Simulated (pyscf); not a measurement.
Thermochemistry of product channels of O=Ti(Cl)–Cl (SMILES [O]=[Ti]([Cl])[Cl]) + H₂ (SMILES [H][H]) on the singlet surface, in kcal/mol, from ωB97M-D3(BJ)/def2-TZVP energies (ideal gas, 1 atm, RRHO with modes under 100 cm⁻¹ raised to 100, one conformer, R ln 2 for rigid chiral ones). Structures and frequencies: ωB97X-D3(BJ)/def2-SVP in PySCF.

```csv
products,ΔE,ΔH(298 K),ΔG(298 K),ΔG(900 K)
HO–TiH(Cl)–Cl (SMILES [OH][TiH]([Cl])[Cl]),___,-15.8,-8.7,+5.4
O=TiH–Cl (SMILES [O]=[TiH][Cl]) + HCl (SMILES Cl),+43.1,+43.2,+40.9,+37.0
H₂O (SMILES O) + Cl–Ti–Cl (SMILES [Cl][Ti][Cl]) [singlet],___,+61.3,+59.4,___
```

Problem. Complete the blanks.

Solution. 
- HO–TiH(Cl)–Cl (SMILES [OH][TiH]([Cl])[Cl]), ΔE: -18.5
- H₂O (SMILES O) + Cl–Ti–Cl (SMILES [Cl][Ti][Cl]) [singlet], ΔE: +56.7
- H₂O (SMILES O) + Cl–Ti–Cl (SMILES [Cl][Ti][Cl]) [singlet], ΔG(900 K): +56.9

The channel to HO–TiH(Cl)–Cl turns unfavourable between 298 and 1200 K (ΔG from -8.7 kcal/mol to +12.2 kcal/mol).

These are energies of the channels, which say nothing of barriers. Cl–Ti–Cl [singlet] is an excited spin state, 36.8 kcal/mol over the triplet at ωB97X-D3(BJ). A restricted singlet here is unstable towards spin polarisation, as is usual where a triplet lies low; its energy is less safe.
